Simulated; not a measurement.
## WSe2: one structure

Space group R-3m, hexagonal axes (No. 166); a = b = 3.2966 Å, c = 20.9381 Å, α = β = 90.00°, γ = 120.00°

```tsv
atom	site	symmetry	x	y	z
W	3a	-3m	0.0000	0.0000	0.0000
Se	6c	3m	0.0000	0.0000	0.2512
```

Q: List the strongest reflections for neutron radiation (λ = 1.5401 Å).

A: Simulated powder pattern, neutron, λ = 1.5401 Å (kinematic, ideal powder, no thermal factors, coherent scattering alone; the 30 strongest lines at most, above 1 %, up to 2θ = 90°):

```
2θ (°)  I/Imax (%)          hkl
------  ----------  -----------
12.67           16       (0003)
25.50           18       (0006)
31.59          6.6   (1 0 -1 1)
32.47           34   (0 1 -1 2)
35.79          100   (1 0 -1 4)
38.11          3.8   (0 1 -1 5)
43.79          5.2   (1 0 -1 7)
47.05           61   (0 1 -1 8)
52.38           17   (0 0 0 12)
54.27           14  (1 0 -1 10)
55.70           47   (1 1 -2 0)
57.38          5.6   (1 1 -2 3)
58.19          3.8  (0 1 -1 11)
62.22           22   (1 1 -2 6)
65.46          1.9   (0 2 -2 1)
65.97           10   (2 0 -2 2)
66.96          1.2   (0 0 0 15)
68.00           35   (0 2 -2 4)
69.49          1.4   (2 0 -2 5)
69.86          2.2   (1 1 -2 9)
71.08          9.1  (0 1 -1 14)
73.42          2.3   (0 2 -2 7)
75.83           30   (2 0 -2 8)
79.98           56  (1 1 -2 12)
80.68           28  (1 0 -1 16)
81.52          7.8  (0 2 -2 10)
82.90          2.5   (0 0 0 18)
84.80          2.3  (2 0 -2 11)
```

The structure was relaxed: PBE, not spin-polarised, no dispersion term. The cell is a decorated prototype, which may or may not be a known phase. Worked out with spglib and pymatgen to 0.01 Å.
